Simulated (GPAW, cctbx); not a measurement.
# By hand: from a DFT structure factor to an extinction distance in (PbS)3(GeTe)3

(PbS)3(GeTe)3, P4/mmm (no. 123), a = 4.2396 Å, b = 4.2396 Å, c = 18.0651 Å, α = 90.00°, β = 90.00°, γ = 90.00°.

| atom | mult. | x | y | z |
| --- | --- | --- | --- | --- |
| Pb1 | 2 | 0 | 0 | 0.8361 |
| Pb2 | 1 | 1/2 | 1/2 | 0 |
| Te1 | 2 | 0 | 0 | 0.3390 |
| Te2 | 1 | 1/2 | 1/2 | 1/2 |
| Ge1 | 2 | 1/2 | 1/2 | 0.3289 |
| Ge2 | 1 | 0 | 0 | 1/2 |
| S1 | 2 | 1/2 | 1/2 | 0.8292 |
| S2 | 1 | 0 | 0 | 0 |

The cell is a (PbS)3(GeTe)3 superlattice along [001] of the rock-salt type, started at the mean lattice constant and relaxed freely, with no substrate.

A DFT run (GPAW, PBE, 450 eV, 6×6×2 k-points (along the axes of the calculation cell), Fermi–Dirac width 0.1 eV) gives the static X-ray structure factor of 102 as 145.068 e for the conventional cell; superposed free atoms give 145.432 e. **Problem.** Find the Fourier component V of the crystal potential and the two-beam extinction distance at 200 kV in both cases.

## 1. Geometry

The cell volume is Ω = 324.71 Å³ and d(102) = 3.8379 Å, so g = 1/d = 0.2606 Å⁻¹.

## 2. The nuclei

Electrons feel nuclei as well as electrons, so the nuclear charges are summed with the same phases.

Phase sums Σ exp(2πi h·x), turned so that the total is real and positive: Pb +1.939, Te +1.875, Ge -2.096, S -2.088. Then F_Z = 82 × (+1.939) + 52 × (+1.875) + 32 × (-2.096) + 16 × (-2.088) = 156.02 e. The electron term has the same sign for this reflection.

## 3. Mott–Bethe

Poisson's equation, term by term, gives V = (e/4πε₀)(F_Z − F)/(πΩg²), with e/4πε₀ = 14.3996 V Å.

The prefactor is 14.3996 × 3.8379²/(π × 324.71) = 0.20792 V per electron. Free atoms: (156.02 − 145.432) × 0.20792 = 2.201 V. Crystal: (156.02 − 145.068) × 0.20792 = 2.277 V. F changes by -0.25 % and V by +3.4 %: the same 0.36 e is measured against F_Z − F = 10.6 e in place of F = 145.4 e.

## 4. Extinction distance

In the two-beam case ξ = 1/(λU) with U = 2γm₀eV/h², that is ξ = 150.41 V Å²/(γλV).

At 200 kV, λ = 0.02508 Å and γ = 1.3914. Free atoms: ξ = 1958 Å. Crystal: ξ = 1893 Å. The thickness fringes go as sin²(πt/ξ), so the two patterns slip by a quarter of a period when t|1/ξ₁ − 1/ξ₀| = 1/4, at t ≈ 1424 nm, thicker than usual samples. Thermal motion, absorption and many-beam coupling, left out here, change a real pattern.

## 5. Answer

V(102) is 2.28 V against 2.20 V, and ξ is 1893 against 1958 Å. Limits: static atoms, two beams.

Run times and hardware (GeTePbS), on shared hosts:

| program | run | level | atoms | k-mesh | cutoff | hardware | wall time |
| --- | --- | --- | --- | --- | --- | --- | --- |
| GPAW | relaxation | PBE | 12 | 5×5×2 | 570 eV | 4 MPI ranks of Arm Neoverse V1 | 8.9 min |
| GPAW | SCF and density | PBE | 12 | 6×6×2 | 450 eV | 4 MPI ranks of Arm Neoverse V1 | 65 s |
| cctbx | structure factors | – | – | – | – | 1 thread of Arm Neoverse V1 | 0.56 s |

Each time is that of one step. Some steps read the files of earlier runs, which need not all be listed here.
